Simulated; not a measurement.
# Mo(100) / 1 layer Ta(100) / Mo(100): resistance against film thickness, part 2 of 2

Aim: what a thin film of another metal adds to the resistance, first Mo(100) / 1 layer Ta(100) / Mo(100).

unnamed code; plane-wave DFT, LDA, PAW files; ballistic transport by layer matching (Landauer), zero bias.

So far. Step 2 (With 1 layer): The lead's potential steps by 12 meV from period to period, small in itself. The program estimates the junction's conductance to 6.1 % from the k-mesh, 0.2 % from the leads' distance from neutral and 1.8 % from their steps. Step 3 (With 3 layers, k-mesh 12×12×2, film layers 3): The conductance of the junction is 6.2e14 S/m², 32 % under the 9.1e14 S/m² of the last finished run.

## (4) With 5 layers, k-mesh 12×12×1, film layers 5

The stack now holds 5 film layers; the k-mesh follows the cell, and the energies span -0.27 to 0.27 eV.

System of this step: Mo(100) / 5 layers Ta(100) / Mo(100). The cell holds 15 atoms: 10 Mo and 5 Ta. Its edges and angles: a = 3.147 Å, b = 3.147 Å, c = 24.927 Å, α = 86.4°, β = 86.4°, γ = 90.0°. It derives from Mo and Ta. Regions: lead, 10 atoms (10 Mo); films, 5 atoms (5 Ta). The structure is stacked along c, and the current runs across the ab planes.

input.yaml reads:

```yaml
crystal:
  lattice:
    - [3.147, 0.0, 0.0]
    - [0.0, 3.147, 0.0]
    - [1.5735, 1.5735, 24.8278216414]
  atoms:
    - { symbol: Mo, position: [0.9841558794, 0.9841558794, 0.0316882412] }
    - { symbol: Mo, position: [0.4524676382, 0.4524676382, 0.0950647235] }
    - { symbol: Mo, position: [0.9207793971, 0.9207793971, 0.1584412059] }
    - { symbol: Mo, position: [0.3890911559, 0.3890911559, 0.2218176882] }
    - { symbol: Mo, position: [0.8574029147, 0.8574029147, 0.2851941706] }
    - { symbol: Ta, position: [0.3232470353, 0.3232470353, 0.3535059294] }
    - { symbol: Ta, position: [0.7866235177, 0.7866235177, 0.4267529647] }
    - { symbol: Ta, position: [0.25, 0.25, 0.5] }
    - { symbol: Ta, position: [0.7133764823, 0.7133764823, 0.5732470353] }
    - { symbol: Ta, position: [0.1767529647, 0.1767529647, 0.6464940706] }
    - { symbol: Mo, position: [0.6425970853, 0.6425970853, 0.7148058294] }
    - { symbol: Mo, position: [0.1109088441, 0.1109088441, 0.7781823118] }
    - { symbol: Mo, position: [0.5792206029, 0.5792206029, 0.8415587941] }
    - { symbol: Mo, position: [0.0475323618, 0.0475323618, 0.9049352765] }
    - { symbol: Mo, position: [0.5158441206, 0.5158441206, 0.9683117588] }
kpoints:
  mp_grid: { grid: [12, 12, 1] }
hamiltonian:
  xc: lda
scf:
  occupations: { method: fermi_dirac, width: 0.1 }
output:
  transmission:
    leads: [[0, 1]]
    kmesh: [24, 24]
    e_range: [-0.27, 0.27]
    de: 0.036
  write_potential: true
  write_density: true
  volumetric_format: npy
```

Started as:

```sh
> dft run input.yaml --threads 4 --pin off --max-ram 8192MiB --backend cpu --events-out ev --progress --plain --runs-dir out
```

Numbers of over 12 decimals in the logs are rounded to 6 here.

Log:

```text
[...]
Crystal: 15 atoms, lattice volume = 245.885 Å³
Basis set: ecut = 420 eV, 4855 PW (Γ)
Bands: 123, of which v1, the nominal top of the filled ones, is band 103 counted from 1 (102 counted from 0)
Symmetry: 4 space group operations
k-points: 43 of 144
[...]
--- Transmission ---
  basis      : 89 plane waves across, 50 finite elements along
  points     : 157, standing for a mesh of 24 x 24
[...]
filled         : 18.8 meV under the level at which it is neutral
    channels       : 1.684028e0 a spin
[...]
slowest decay  : 0.0148 /Å at (-0.3750, 0.3750)
  junction   : crystal 0 to crystal 0, 0.70 to 23.95 Å
    transmission   : 8.180179e-1 a spin
[...]
resistance     : 7.8483e-4 Ω µm² beyond half of each lead's own
[key lines of the parts left out:]
SCF converged after 9 iterations
Free energy (F): -96841.851655 eV
Fermi energy:    19.938801 eV
```

Wall time 72 s (4 threads of AMD EPYC 9R45, shared host); peak memory 1.5 GiB.

Numbers from this step:

* free energy: -96841.8517 eV
* energy at zero smearing: -96841.6866 eV
* Fermi energy: 19.94 eV
* step of the lead's potential: 8.3 meV
* estimated errors of the lead's conductance: 0, 6.5, 0.8 % (band edges, k-mesh, distance from neutral)
* lead conductance per cell: 1.653 G₀
* conductance of the junction: 6.42e14 S/m²
* junction conductance per cell: 0.8203 G₀
* estimated errors of the junction's conductance: 0.3, 0, 9.7, 3.9, 0.2 % (energy step, band edges, k-mesh, leads' steps, distance from neutral)
* area resistance that the stack adds (contact term taken off, spin by spin): 0.7848 fΩ m²

Per spin. Transmission, zone mean against energy, zero at the Fermi level:

| energy (eV) | transmission, zone mean |
| --- | --- |
| -0.270 | 0.802 |
| -0.234 | 0.804 |
| -0.198 | 0.800 |
| -0.162 | 0.796 |
| -0.126 | 0.806 |
| -0.090 | 0.811 |
| -0.054 | 0.809 |
| -0.018 | 0.824 |
| 0.018 | 0.818 |
| 0.054 | 0.830 |
| 0.090 | 0.811 |
| 0.126 | 0.804 |
| 0.162 | 0.782 |
| 0.198 | 0.788 |
| 0.234 | 0.762 |
| 0.270 | 0.735 |

The conductance of the junction is 6.4e14 S/m², 2.9 % over the 6.2e14 S/m² of the last finished run, within the error estimates, leads' steps apart, of 8.6 and 9.7 %.

## (5) With 7 layers, k-mesh 12×12×1, film layers 7

The stack now holds 7 film layers; the k-mesh follows the cell, and the energies span -0.27 to 0.27 eV.

System of this step: Mo(100) / 7 layers Ta(100) / Mo(100). The cell holds 17 atoms: 10 Mo and 7 Ta. Its edges and angles: a = 3.147 Å, b = 3.147 Å, c = 28.552 Å, α = 86.8°, β = 86.8°, γ = 90.0°. It derives from Mo and Ta. Regions: lead, 10 atoms (10 Mo); films, 7 atoms (7 Ta). The structure is stacked along c, and the current runs across the ab planes.

input.yaml reads:

```yaml
crystal:
  lattice:
    - [3.147, 0.0, 0.0]
    - [0.0, 3.147, 0.0]
    - [1.5735, 1.5735, 28.464950298]
  atoms:
    - { symbol: Mo, position: [0.9861803728, 0.9861803728, 0.0276392543] }
    - { symbol: Mo, position: [0.4585411185, 0.4585411185, 0.0829177629] }
    - { symbol: Mo, position: [0.9309018642, 0.9309018642, 0.1381962715] }
    - { symbol: Mo, position: [0.4032626099, 0.4032626099, 0.1934747801] }
    - { symbol: Mo, position: [0.8756233556, 0.8756233556, 0.2487532887] }
    - { symbol: Ta, position: [0.3458317673, 0.3458317673, 0.3083364655] }
    - { symbol: Ta, position: [0.8138878448, 0.8138878448, 0.3722243103] }
    - { symbol: Ta, position: [0.2819439224, 0.2819439224, 0.4361121552] }
    - { symbol: Ta, position: [0.75, 0.75, 0.5] }
    - { symbol: Ta, position: [0.2180560776, 0.2180560776, 0.5638878448] }
    - { symbol: Ta, position: [0.6861121552, 0.6861121552, 0.6277756897] }
    - { symbol: Ta, position: [0.1541682327, 0.1541682327, 0.6916635345] }
    - { symbol: Mo, position: [0.6243766444, 0.6243766444, 0.7512467113] }
    - { symbol: Mo, position: [0.0967373901, 0.0967373901, 0.8065252199] }
    - { symbol: Mo, position: [0.5690981358, 0.5690981358, 0.8618037285] }
    - { symbol: Mo, position: [0.0414588815, 0.0414588815, 0.9170822371] }
    - { symbol: Mo, position: [0.5138196272, 0.5138196272, 0.9723607457] }
kpoints:
  mp_grid: { grid: [12, 12, 1] }
hamiltonian:
  xc: lda
scf:
  occupations: { method: fermi_dirac, width: 0.1 }
output:
  transmission:
    leads: [[0, 1]]
    kmesh: [24, 24]
    e_range: [-0.27, 0.27]
    de: 0.036
  write_potential: true
  write_density: true
  volumetric_format: npy
```

Log:

```text
[...]
Crystal: 17 atoms, lattice volume = 281.906 Å³
Basis set: ecut = 420 eV, 5587 PW (Γ)
Bands: 139, of which v1, the nominal top of the filled ones, is band 116 counted from 1 (115 counted from 0)
Symmetry: 4 space group operations
k-points: 43 of 144
[...]
--- Transmission ---
  basis      : 89 plane waves across, 55 finite elements along
  points     : 157, standing for a mesh of 24 x 24
[...]
filled         : 23.1 meV under the level at which it is neutral
    channels       : 1.663194e0 a spin
[...]
slowest decay  : 0.0693 /Å at (0.2917, 0.1667)
  junction   : crystal 0 to crystal 0, 0.70 to 27.59 Å
    transmission   : 7.932184e-1 a spin
[...]
resistance     : 8.3894e-4 Ω µm² beyond half of each lead's own
[key lines of the parts left out:]
SCF converged after 9 iterations
Free energy (F): -116206.898955 eV
Fermi energy:    19.739290 eV
```

Wall time 1.7 min (4 threads); peak memory 1.9 GiB.

Numbers from this step:

```
free energy                                                                : -116206.8990 eV
energy at zero smearing                                                    : -116206.6880 eV
Fermi energy                                                               : 19.74 eV
step of the lead's potential                                               : 8.7 meV
estimated errors of the lead's conductance                                 : 0, 6.4, 1 % (band edges, k-mesh, distance from neutral)
lead conductance per cell                                                  : 1.650 G₀
conductance of the junction                                                : 6.20e14 S/m²
junction conductance per cell                                              : 0.7921 G₀
estimated errors of the junction's conductance                             : 0.3, 0, 9.1, 4.9, 0.7 % (energy step, band edges, k-mesh, leads' steps, distance from neutral)
area resistance that the stack adds (contact term taken off, spin by spin) : 0.8389 fΩ m²
```

Per spin. The transmission, zone mean by energy, zero at the Fermi level:

| energy (eV) | transmission, zone mean |
| --- | --- |
| -0.270 | 0.745 |
| -0.234 | 0.745 |
| -0.198 | 0.760 |
| -0.162 | 0.746 |
| -0.126 | 0.787 |
| -0.090 | 0.792 |
| -0.054 | 0.782 |
| -0.018 | 0.779 |
| 0.018 | 0.793 |
| 0.054 | 0.819 |
| 0.090 | 0.799 |
| 0.126 | 0.805 |
| 0.162 | 0.824 |
| 0.198 | 0.808 |
| 0.234 | 0.791 |
| 0.270 | 0.765 |

The conductance of the junction is 6.2e14 S/m², 3.4 % under the 6.4e14 S/m² of the last finished run, within the error estimates, leads' steps apart, of 9.7 and 9.1 %.

## (6) With 9 layers, k-mesh 12×12×1, film layers 9

The stack now holds 9 film layers; the k-mesh follows the cell, and the energies span -0.27 to 0.27 eV.

System of this step: Mo(100) / 9 layers Ta(100) / Mo(100). The cell holds 19 atoms: 10 Mo and 9 Ta. Cell: a = 3.147 Å, b = 3.147 Å, c = 32.179 Å, α = 87.2°, β = 87.2°, γ = 90.0°. It derives from Mo and Ta. Regions: lead, 10 atoms (10 Mo); films, 9 atoms (9 Ta). The structure is stacked along c, and the current runs across the ab planes.

input.yaml reads:

```yaml
crystal:
  lattice:
    - [3.147, 0.0, 0.0]
    - [0.0, 3.147, 0.0]
    - [1.5735, 1.5735, 32.1020789546]
  atoms:
    - { symbol: Mo, position: [0.9877461207, 0.9877461207, 0.0245077586] }
    - { symbol: Mo, position: [0.4632383622, 0.4632383622, 0.0735232757] }
    - { symbol: Mo, position: [0.9387306036, 0.9387306036, 0.1225387928] }
    - { symbol: Mo, position: [0.4142228451, 0.4142228451, 0.1715543099] }
    - { symbol: Mo, position: [0.8897150865, 0.8897150865, 0.220569827] }
    - { symbol: Ta, position: [0.3632988509, 0.3632988509, 0.2734022982] }
    - { symbol: Ta, position: [0.8349741382, 0.8349741382, 0.3300517237] }
    - { symbol: Ta, position: [0.3066494254, 0.3066494254, 0.3867011491] }
    - { symbol: Ta, position: [0.7783247127, 0.7783247127, 0.4433505746] }
    - { symbol: Ta, position: [0.25, 0.25, 0.5] }
    - { symbol: Ta, position: [0.7216752873, 0.7216752873, 0.5566494254] }
    - { symbol: Ta, position: [0.1933505746, 0.1933505746, 0.6132988509] }
    - { symbol: Ta, position: [0.6650258618, 0.6650258618, 0.6699482763] }
    - { symbol: Ta, position: [0.1367011491, 0.1367011491, 0.7265977018] }
    - { symbol: Mo, position: [0.6102849135, 0.6102849135, 0.779430173] }
    - { symbol: Mo, position: [0.0857771549, 0.0857771549, 0.8284456901] }
    - { symbol: Mo, position: [0.5612693964, 0.5612693964, 0.8774612072] }
    - { symbol: Mo, position: [0.0367616378, 0.0367616378, 0.9264767243] }
    - { symbol: Mo, position: [0.5122538793, 0.5122538793, 0.9754922414] }
kpoints:
  mp_grid: { grid: [12, 12, 1] }
hamiltonian:
  xc: lda
scf:
  occupations: { method: fermi_dirac, width: 0.1 }
output:
  transmission:
    leads: [[0, 1]]
    kmesh: [24, 24]
    e_range: [-0.27, 0.27]
    de: 0.036
  write_potential: true
  write_density: true
  volumetric_format: npy
```

Log:

```text
[...]
Crystal: 19 atoms, lattice volume = 317.926 Å³
Basis set: ecut = 420 eV, 6279 PW (Γ)
Bands: 155, of which v1, the nominal top of the filled ones, is band 129 counted from 1 (128 counted from 0)
Symmetry: 4 space group operations
k-points: 43 of 144
[...]
--- Transmission ---
  basis      : 89 plane waves across, 63 finite elements along
  points     : 157, standing for a mesh of 24 x 24
[...]
filled         : 25.6 meV under the level at which it is neutral
    channels       : 1.663194e0 a spin
[...]
slowest decay  : 0.0692 /Å at (0.2917, 0.1667)
  junction   : crystal 0 to crystal 0, 0.70 to 31.23 Å
    transmission   : 7.940160e-1 a spin
[...]
resistance     : 8.8208e-4 Ω µm² beyond half of each lead's own
[key lines of the parts left out:]
SCF converged after 9 iterations
Free energy (F): -135571.959392 eV
Fermi energy:    19.585568 eV
```

The job ended after 99 s (4 threads; peak memory 2.2 GiB; 5.6 min of CPU time).

This step gave:

```yaml
free_energy: -135571.9594 eV
energy_at_zero_smearing: -135571.7082 eV
fermi_energy: 19.59 eV
step_of_the_lead_s_potential: 8.8 meV
estimated_errors_of_the_lead_s_conductance: 0, 6.4, 1.2 % (band edges, k-mesh, distance from neutral)
lead_conductance_per_cell: 1.648 G₀
conductance_of_the_junction: 6.03e14 S/m²
junction_conductance_per_cell: 0.7711 G₀
estimated_errors_of_the_junction_s_conductance: 0.1, 0, 9.7, 4.8, 1.4 % (energy step, band edges, k-mesh, leads' steps, distance from neutral)
area_resistance_that_the_stack_adds_contact_term_taken_off_spin_by_spin: 0.8821 fΩ m²
```

Per spin. Table of transmission, zone mean by energy, zero at the Fermi level:

| energy (eV) | transmission, zone mean |
| --- | --- |
| -0.270 | 0.720 |
| -0.234 | 0.724 |
| -0.198 | 0.694 |
| -0.162 | 0.716 |
| -0.126 | 0.752 |
| -0.090 | 0.729 |
| -0.054 | 0.721 |
| -0.018 | 0.765 |
| 0.018 | 0.794 |
| 0.054 | 0.792 |
| 0.090 | 0.782 |
| 0.126 | 0.765 |
| 0.162 | 0.763 |
| 0.198 | 0.771 |
| 0.234 | 0.788 |
| 0.270 | 0.776 |

The conductance of the junction is 6.0e14 S/m², 2.7 % under the 6.2e14 S/m² of the last finished run, within the error estimates, leads' steps apart, of 9.1 and 9.7 %.

## (7) All levels side by side

Times are for 4 threads of AMD EPYC 9R45, shared host. The runs compared:

| no. | film layers | area resistance that the stack adds (contact term taken off, spin by spin) (fΩ m²) | conductance of the junction (S/m²) | time | memory (GiB) |
| --- | --- | --- | --- | --- | --- |
| 1 | 1 | 0.3206 | 9.14e14 | 3.2 min | 1.6 |
| 2 | 3 | 0.8282 | 6.24e14 | 64 s | 1.7 |
| 3 | 5 | 0.7848 | 6.42e14 | 72 s | 1.5 |
| 4 | 7 | 0.8389 | 6.20e14 | 1.7 min | 1.9 |
| 5 | 9 | 0.8821 | 6.03e14 | 99 s | 2.2 |

## (8) With 3 layers

The same run once more with an input made wrong on purpose.

This step: plane-wave DFT, LDA, PAW files; ballistic transport by layer matching (Landauer), zero bias; changed: output.transmission.bias = [0.5], scf.max_iter = 50.

System of this step: Mo(100) / 3 layers Ta(100) / Mo(100). The cell holds 13 atoms: 10 Mo and 3 Ta. Cell: a = 3.147 Å, b = 3.147 Å, c = 21.307 Å, α = 85.8°, β = 85.8°, γ = 90.0°. It derives from Mo and Ta. Regions: lead, 10 atoms (10 Mo); films, 3 atoms (3 Ta). The structure is stacked along c, and the current runs across the ab planes.

input.yaml reads:

```yaml
crystal:
  lattice:
    - [3.147, 0.0, 0.0]
    - [0.0, 3.147, 0.0]
    - [1.5735, 1.5735, 21.1906929849]
  atoms:
    - { symbol: Mo, position: [0.9814364259, 0.9814364259, 0.0371271483] }
    - { symbol: Mo, position: [0.4443092776, 0.4443092776, 0.1113814448] }
    - { symbol: Mo, position: [0.9071821294, 0.9071821294, 0.1856357413] }
    - { symbol: Mo, position: [0.3700549811, 0.3700549811, 0.2598900378] }
    - { symbol: Mo, position: [0.8329278329, 0.8329278329, 0.3341443343] }
    - { symbol: Ta, position: [0.2929095058, 0.2929095058, 0.4141809883] }
    - { symbol: Ta, position: [0.75, 0.75, 0.5] }
    - { symbol: Ta, position: [0.2070904942, 0.2070904942, 0.5858190117] }
    - { symbol: Mo, position: [0.6670721671, 0.6670721671, 0.6658556657] }
    - { symbol: Mo, position: [0.1299450189, 0.1299450189, 0.7401099622] }
    - { symbol: Mo, position: [0.5928178706, 0.5928178706, 0.8143642587] }
    - { symbol: Mo, position: [0.0556907224, 0.0556907224, 0.8886185552] }
    - { symbol: Mo, position: [0.5185635741, 0.5185635741, 0.9628728517] }
kpoints:
  mp_grid: { grid: [12, 12, 2] }
hamiltonian:
  xc: lda
scf:
  occupations: { method: fermi_dirac, width: 0.1 }
  max_iter: 50
output:
  transmission:
    leads: [[0, 1]]
    kmesh: [24, 24]
    e_range: [-0.27, 0.27]
    de: 0.036
    bias: [0.5]
  write_potential: true
  write_density: true
  volumetric_format: npy
```

Log:

```text
Error: YAML parse error: error: line 33 column 5: unknown field `bias`, expected one of leads, temperature, e_range, de, kmesh, mesh_tolerance, kpoints, reduced_basis
  --> <input>:33:5
   |
31 |     e_range: [-0.27, 0.27]
32 |     de: 0.036
33 |     bias: [0.5]
   |     ^ unknown field `bias`, expected one of leads, temperature, e_range, de, kmesh, mesh_tolerance, kpoints, reduced_basis
34 |   write_potential: true
35 |   write_density: true
   |
```

It took 0.02 s on 4 threads; peak memory 0.031 GiB.

The run ended with an error.

The program's message: “Error: YAML parse error: error: line 33 column 5: unknown field `bias`, expected one of leads, temperature, e_range, de, kmesh, mesh_tolerance, kpoints, reduced_basis”

The change that led to it: output.transmission.bias = [0.5].

## (9) Summary of results

* area resistance, 1 layer: 0.321 fΩ m²
* area resistance, 3 layers: 0.828 fΩ m²
* area resistance, 5 layers: 0.785 fΩ m²
* area resistance, 7 layers: 0.839 fΩ m²
* area resistance, 9 layers: 0.882 fΩ m²

What this shows: The stack adds 0.32 fΩ m² with 1 layer and 0.88 fΩ m² with 9. From 3 layers on no step exceeds the two runs' error estimates together, as expected where only the two interfaces scatter; half the mean, 0.42 fΩ m², is a rough coherent figure for one interface. Atoms sit on ideal sites and aren't relaxed. Spin-orbit coupling is left out, which matters for Ta. The program's error estimates for the conductances, leads' steps apart, run from 6.1 to 9.7 %. Ta(100) is compressed by 4.7 % in plane to fit Mo(100).

[Logs are printed without paths, hosts, clocks, repeated set-up lines and the standing remarks that a program may print on its own settings, such as how far it seeks lower states.]

[Hosts, paths, dates, database ids (printed as entryN), source tags and the programs' standing remarks are cut or masked in the printed files.]
